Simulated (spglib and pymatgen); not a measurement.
Tm₂InPd₂ in P4/mbm

```cif
data_In2Pd4Tm4
_chemical_formula_sum 'Tm4 In2 Pd4'
_space_group_name_H-M_alt 'P4/mbm'
_space_group_IT_number 127
_space_group_name_Hall '-P 4 2ab'
_cell_length_a 7.67889
_cell_length_b 7.67889
_cell_length_c 3.57543
_cell_angle_alpha 90.000
_cell_angle_beta 90.000
_cell_angle_gamma 90.000
loop_
_atom_site_label
_atom_site_type_symbol
_atom_site_symmetry_multiplicity
_atom_site_Wyckoff_symbol
_atom_site_fract_x
_atom_site_fract_y
_atom_site_fract_z
_atom_site_occupancy
Tm1 Tm 4 h 0.17190 0.32810 0.50000 1
In1 In 2 a 0.00000 0.00000 0.00000 1
Pd1 Pd 4 g 0.37159 0.12841 0.00000 1
```

How many optical modes are there at Γ, of which symmetry, and which show in IR and Raman spectra?

Point group 4/mmm, 10 atoms in the primitive cell, 30 modes. Γ = 2A1g + 2A2g + 2B1g + 2B2g + 2Eg + A1u + 3A2u + 2B1u + 6Eu. Acoustic: A2u + Eu. IR active: 2A2u + 5Eu. Raman active: 2A1g + 2B1g + 2B2g + 2Eg. Silent: 2A2g + A1u + 2B1u. (Labels as in phonopy's character tables, standard setting.)

State what symmetry allows for the dielectric, piezoelectric and elastic tensors.


```
Item                                                                                   Result
------------------------  -------------------------------------------------------------------
Point group                                                                             4/mmm
Centre of inversion                                                                       yes
Chiral (Sohncke) group                                                                     no
Spontaneous polarisation                                                            forbidden
Dielectric tensor                                       2 independent; non-zero ε11, ε22, ε33
Piezoelectric tensor                                                                 all zero
Elastic tensor            6 independent; non-zero C11, C12, C13, C22, C23, C33, C44, C55, C66
```

(Cartesian frame: a along x, b in the xy plane; Voigt indices.)

The structure is the DFT-relaxed one (GGA, GGA+U or r2SCAN) of Materials Project entry mp-21205. By spglib and pymatgen, symprec 0.01 Å.
